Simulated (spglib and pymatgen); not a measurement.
# CsTiAlO$_{4}$ structure problem

Space group Imm2 (No. 44); a = 5.822 Å, b = 9.162 Å, c = 10.144 Å, α = β = γ = 90.00°

| atom | site | symmetry | x | y | z |
|---|---|---|---|---|---|
| Cs | 2b | mm2 | 0.5000 | 0.0000 | 0.4515 |
| Cs | 2a | mm2 | 0.0000 | 0.0000 | 0.0483 |
| Ti | 4d | m.. | 0.0000 | 0.1993 | 0.6685 |
| Al | 4d | m.. | 0.0000 | 0.3119 | 0.3308 |
| O | 8e | 1 | 0.2447 | 0.2326 | 0.2519 |
| O | 4d | m.. | 0.0000 | 0.2509 | 0.4968 |
| O | 2b | mm2 | 0.0000 | 0.5000 | 0.3249 |
| O | 2a | mm2 | 0.0000 | 0.0000 | 0.6754 |

With the formal charges Cs +1, Ti +4, Al +3, O -2, give the electrostatic site potentials and the Ewald energy per formula unit.

Ewald energy -248.89 eV per CsTiAlO4 (-24014 kJ/mol). Potentials: Cs (2b) -8.21 V, Cs (2a) -8.45 V, Ti (4d) -42.65 V, Al (4d) -37.79 V, O (8e) 25.30 V, O (4d) 25.54 V, O (2b) 24.90 V, O (2a) 28.28 V (zero of potential: the cell average). This is the point-charge term alone, without repulsion, polarisation or covalency.

Coordinates from mp-1225829 of the Materials Project (computed, not measured). (spglib and pymatgen; tolerance 0.01 Å.)
